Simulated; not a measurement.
By hand: energy of the reaction between neutral defects in Mg2FeH6 (Fm-3m)

Subject: the energy of the reaction between neutral defects in Mg2FeH6 (Fm-3m). Reaction: cell B → cell A + 1/2 H2 (gas). Negative: the products are lower in energy.

A: a supercell of 36 sites of Mg2FeH6 (Fm-3m) with two empty H sites amid 1 Fe; the closest two of these centres are 2.2 Å apart; the host is a cell whose start was taken from, or built on, an entry of a structure database, and that this text hasn't matched to a measured one; spin state with PBE: net moment 2.0 μB a cell.

B: a supercell of 36 sites of Mg2FeH6 (Fm-3m) with one empty H site amid 1 Fe; the host is a cell whose start was taken from, or built on, an entry of a structure database, and that this text hasn't matched to a measured one; an odd number of electrons; spin state with PBE: net moment 1.0 μB a cell.

Setting: static, neutral cells (PAW) whose structures rest at the PBE level. The program runs with its default PAW set. Other levels take these structures. The lattices are those relaxed with PBE, so at other levels the solids can be strained, which adds to the spread. Larger cells are relaxed from a start prepared with the learned potential CHGNet, on a coarser mesh till forces fall under 0.03 eV/Å, which some starts already meet. A dispersion term (D3(BJ), or D4 for r2SCAN) was computed beside these levels and is taken off wherever the name lacks it. No search over spin orders was made beyond those shown. Cell A has symmetry Amm2 within 0.02 Å and got no random move, so less symmetric positions, which may lie lower, weren't tried. Cell B has symmetry P4mm within 0.02 Å and got no random move, so less symmetric positions, which may lie lower, weren't tried.

Total energies of the cells in eV, at zero smearing width. They compare only within one column; the weights balance every element.

```tsv
cell	atoms	weight	PBE	RPBE
A: Mg2FeH6:2 V_H	34	+1	-33669.62232	-33711.90104
B: Mg2FeH6:V_H	35	−1	-33686.74748	-33729.01687
H2 (gas)	2	+1/2	-31.74439	-32.07150
```

PBE: (-33669.62232) − (-33686.74748) + 1/2 × (-31.74439) = 1.253 eV.

RPBE: (-33711.90104) − (-33729.01687) + 1/2 × (-32.07150) = 1.080 eV.

What follows from the PBE value: Per mole of the reaction as written, 1.253 eV × 96.485 = 120.9 kJ.
